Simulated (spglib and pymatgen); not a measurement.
HfGeTe: a form to analyse

```
CELL_PARAMETERS angstrom
      3.73305     0.00000     0.00000
      0.00000     3.73305     0.00000
      0.00000     0.00000    10.14498
ATOMIC_POSITIONS crystal
  Hf 0.00000 0.50000 0.79159
  Hf 0.50000 0.00000 0.20841
  Ge 0.00000 0.00000 0.00000
  Ge 0.50000 0.50000 0.00000
  Te 0.50000 0.00000 0.66020
  Te 0.00000 0.50000 0.33980
```

### Question
Give the reciprocal lattice vectors (with 2π) and the volume of the Brillouin zone.

### Answer
rows in 1/Å:
```
1.6831  0.0000  0.0000
0.0000  1.6831  0.0000
0.0000  0.0000  0.6193
```

Zone volume 1.755 Å⁻³.

### Question
Reduce the Γ-centred 10×10×4 Monkhorst–Pack mesh by symmetry and time reversal: how many points are left?

### Answer
63 of 400.

Coordinates from mp-13964 of the Materials Project (computed, not measured). Worked out with spglib and pymatgen to 0.01 Å.
